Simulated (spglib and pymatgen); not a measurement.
**TmMg3 in P4/mmm**

Space group P4/mmm (No. 123); a = b = 4.9337 Å, c = 4.0121 Å, α = β = γ = 90.00°

```
atom  site  symmetry       x       y       z
----  ----  --------  ------  ------  ------
Tm      1c     4/mmm  0.5000  0.5000  0.0000
Mg      1a     4/mmm  0.0000  0.0000  0.0000
Mg      2e      mmm.  0.0000  0.5000  0.5000
```

**Question.** What layers does a cut along (100) meet, and what is the surface unit cell?

**Answer.** Surface mesh 4.012 Å × 4.934 Å, angle 90.0°, area 19.79 Å². The stacking repeats (up to a lateral shift) every 4.934 Å. Layers (atoms within 0.1 Å grouped), per mesh:

| layer | height (Å) | atoms | gap to next (Å) |
|---|---|---|---|
| 1 | 0.00 | Mg Tm | 2.47 |
| 2 | 2.47 | Mg2 | 2.47 |

Structure: Materials Project mp-1187597, relaxed with DFT. Worked out with spglib and pymatgen to 0.01 Å.
